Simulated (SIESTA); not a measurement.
**SIESTA run on TiMo (P1, 2 atoms in the cell): self-consistent single point**

Computed with GGA PBEsol, numerical atomic orbitals DZP, PseudoDojo PBEsol standard norm-conserving potentials (rewritten from UPF to PSML) (SIESTA).

The input file:

```
# files in the folder: Ti.psml Mo.psml (PseudoDojo PBEsol standard)
SystemName  TiMo
SystemLabel timo

NumberOfAtoms                2
NumberOfSpecies              2
%block ChemicalSpeciesLabel
  1 22 Ti
  2 42 Mo
%endblock ChemicalSpeciesLabel
LatticeConstant              2.847994 Ang
%block LatticeVectors
     0.559541207   -0.828802659    0.000000000
     0.559541207    0.828802659    0.000000000
     0.000000000    0.000000000    1.492531234
%endblock LatticeVectors
AtomicCoordinatesFormat      Ang
%block AtomicCoordinatesAndAtomicSpecies
     1.591665684   -0.003878178    2.111158344  1
     0.001904316    0.003878178    0.014201656  2
%endblock AtomicCoordinatesAndAtomicSpecies

XC.functional                GGA
XC.authors                   PBEsol
PAO.BasisSize                DZP
PAO.EnergyShift              0.01 Ry
MeshCutoff                   300 Ry
%block kgrid.MonkhorstPack
   10   0   0  0.0
    0  10   0  0.0
    0   0   6  0.0
%endblock kgrid.MonkhorstPack
OccupationFunction           MP
OccupationMPOrder            0
ElectronicTemperature        0.136 eV

MaxSCFIterations             150
SCF.Mixer.Method             Broyden
SCF.Mixer.Weight             0.25
SCF.Mixer.History            8
SCF.DM.Tolerance             1.0E-04
Diag.ParallelOverK           true
WriteForces                  true
Charge.Mulliken              end
```

Log, with long lists cut:

```
reinit: Reading from file input.fdf

reinit: System Name: TiMo
reinit: System Label: timo

coor:   Atomic-coordinates input format  =     Cartesian coordinates
coor:                                          (in Angstroms)

siesta: Atomic coordinates (Bohr) and species
siesta:      3.00781  -0.00733   3.98951  1        1
siesta:      0.00360   0.00733   0.02684  2        2

siesta: System type = bulk

initatomlists: Number of atoms, orbitals, and projectors:      2    38    36

siesta: ******************** Simulation parameters ****************************
redata: Spin configuration                          = none
redata: Time-Reversal Symmetry                      = T
redata: Number of Atomic Species                    =        2
redata: Mesh Cutoff                                 =   300.0000 Ry
redata: Net charge of the system                    =     0.0000 |e|
redata: Min. number of SCF Iter                     =        0
redata: Max. number of SCF Iter                     =      150
redata: SCF convergence failure will abort job
redata: SCF mix quantity                            = Hamiltonian
redata: Mix DM or H after convergence               =   F
redata: Recompute H after scf cycle                 =   F
redata: Mix DM in first SCF step                    =   T
redata: No kicks to SCF
redata: DM Mixing Weight for Kicks                  =     0.5000
redata: Require Harris convergence for SCF          =   F
redata: Harris energy tolerance for SCF             =     0.000100 eV
redata: Require DM convergence for SCF              =   T
redata: DM tolerance for SCF                        =     0.000100
redata: Require EDM convergence for SCF             =   F
redata: EDM tolerance for SCF                       =     0.001000 eV
redata: Require H convergence for SCF               =   T
redata: Hamiltonian tolerance for SCF               =     0.001000 eV
   [... lines left out ...]
diag: Used triangular part                          = Lower
diag: Absolute tolerance                            =  0.100E-15
diag: Orthogonalization factor                      =  0.100E-05
diag: Memory factor                                 =  1.0000

superc: Internal auxiliary supercell:     7 x     7 x     5  =     245
superc: Number of atoms, orbitals, and projectors:    490   9310   8820

                        Single-point calculation

superc: Internal auxiliary supercell:     7 x     7 x     5  =     245
superc: Number of atoms, orbitals, and projectors:    490   9310   8820

outcell: Unit cell vectors (Ang):
        1.593570   -2.360425    0.000000
        1.593570    2.360425    0.000000
        0.000000    0.000000    4.250720

outcell: Cell vector modules (Ang)   :    2.847994    2.847994    4.250720
outcell: Cell angles (23,13,12) (deg):     90.0000     90.0000    111.9519
outcell: Cell volume (Ang**3)        :     31.9782
new_DM -- step:     1
Initializing Density Matrix...

Attempting to read DM from file... Failed...
DM filled with atomic data:

InitMesh: MESH = 30 x 30 x 48 = 43200
InitMesh: Mesh cutoff (required, used) =   300.000   352.419 Ry

stepf: Methfessel-Paxton step function
       Using Hermite-Gauss polynomials of order  0
        iscf     Eharris(eV)        E_KS(eV)     FreeEng(eV)     dDmax    Ef(eV) dHmax(eV)
   scf:    1    -3479.995792    -3514.153233    -3514.183001  1.465175 -4.262401 16.695523
   scf:    2    -3476.052525    -3512.914522    -3512.925195  0.667719 -4.587905 17.183895
   scf:    3    -3526.748715    -3524.171202    -3524.190394  0.371783 -4.656944  3.821055
   scf:    4    -3523.913974    -3524.452134    -3524.473920  0.306280 -5.385524  2.623432
   scf:    5    -3524.317745    -3524.627125    -3524.646523  0.132084 -5.154560  1.310981
   scf:    6    -3524.683672    -3524.692814    -3524.712962  0.049547 -5.230935  0.154996
   scf:    7    -3524.680250    -3524.690504    -3524.710328  0.009794 -5.226009  0.301351
   scf:    8    -3524.694845    -3524.692990    -3524.712888  0.004081 -5.232502  0.173370
   scf:    9    -3524.694452    -3524.693857    -3524.713804  0.002682 -5.236844  0.088320
   scf:   10    -3524.694222    -3524.694089    -3524.714065  0.001826 -5.240216  0.034369
   scf:   11    -3524.694107    -3524.694119    -3524.714115  0.000984 -5.241802  0.001924
   scf:   12    -3524.694117    -3524.694118    -3524.714115  0.000049 -5.242049  0.000323
SCF Convergence by DM+H criterion
max |DM_out - DM_in|         :     0.0000491019
max |H_out - H_in|      (eV) :     0.0003228285
SCF cycle converged after 12 iterations

Using DM_out to compute the final energy and forces

siesta: E_KS(eV) =            -3524.6941

siesta: E_KS - E_eggbox =     -3524.6941

siesta: Atomic forces (eV/Ang):
     1    0.021856    0.023788    0.158867
     2   -0.023677   -0.021535   -0.156327
   Tot   -0.001821    0.002254    0.002539
   Max    0.158867
   Res    0.092866    sqrt( Sum f_i^2 / 3N )
   Max    0.158867    constrained

Stress tensor Voigt[x,y,z,yz,xz,xy] (kbar):       88.31      103.45       79.98       -0.19       -0.12        0.01
(Free)E + p*V (eV/cell)    -3526.5221
Target enthalpy (eV/cell)    -3524.7141

siesta: Program's energy decomposition (eV):
siesta: Ebs     =      -789.897234
siesta: Eions   =      5789.753188
siesta: Ena     =      1233.068603
siesta: Ekin    =      1245.023035
siesta: Enl     =       241.209930
siesta: Eso     =         0.000000
siesta: Edftu   =         0.000000
siesta: DEna    =        57.772071
siesta: DUscf   =         1.942971
siesta: DUext   =         0.000000
siesta: Ex      =      -472.978696
siesta: Ec      =       -40.978844
siesta: Exc     =      -513.957540
siesta: Eharris =     -3524.694117
siesta: Etot    =     -3524.694118
siesta: FreeEng =     -3524.714115

siesta: Atomic forces (eV/Ang):
siesta:      1    0.021856    0.023788    0.158867
siesta:      2   -0.023677   -0.021535   -0.156327
siesta: ----------------------------------------
siesta:    Tot   -0.001821    0.002254    0.002539

siesta: Stress tensor (static) (eV/Ang**3):
siesta:     0.055120    0.000004   -0.000076
siesta:     0.000004    0.064569   -0.000117
siesta:    -0.000076   -0.000117    0.049921

siesta: Cell volume =         31.978188 Ang**3

siesta: Pressure (static):
siesta:                Solid            Molecule  Units
siesta:          -0.00061576         -0.00065737  Ry/Bohr**3
siesta:          -0.05653658         -0.06035681  eV/Ang**3
siesta:         -90.58158902        -96.70227328  kBar

mulliken: Atomic and Orbital Populations:

Species: Ti
Atom  Qatom  Qorb
               3s      4s      4s      3py     3pz     3px     4py     4pz
               4px     3dxy    3dyz    3dz2    3dxz    3dx2-y2 3dxy    3dyz
               3dz2    3dxz    3dx2-y2
   1 11.681   1.858   0.173   0.218   1.992   1.956   1.970   0.344   0.290
              0.285   0.514   0.518   0.589   0.640   0.554  -0.044  -0.049

             -0.049  -0.025  -0.052

Species: Mo
Atom  Qatom  Qorb
               4s      5s      5s      4py     4pz     4px     5py     5pz
               5px     4dxy    4dyz    4dz2    4dxz    4dx2-y2 4dxy    4dyz
               4dz2    4dxz    4dx2-y2
   2 14.319   1.857   0.317   0.316   1.939   1.931   1.929   0.360   0.277
              0.338   0.991   0.929   1.111   1.303   0.905   0.006  -0.050

             -0.044  -0.075  -0.020

mulliken: Qtot =       26.000

Mulliken Atomic Populations:
Atom #   charge [q] valence [e]  Species
     1     0.319037   11.680963  Ti
     2    -0.319037   14.319037  Mo
 Total     0.000000
```

The run converged in 12 iterations.

The starting cell comes from a database of computed structures (which also holds hypothetical and non-ambient phases and stackings), without a prior relaxation at this level. Its atoms were displaced at random from the sites of space group no. 65. Spin polarisation is off. Values carry the incompleteness of an atom-centred basis. With a pressure of about -9 GPa the cell is away from its equilibrium volume at this level.

Cost on one core of a shared machine: roughly 60 s.
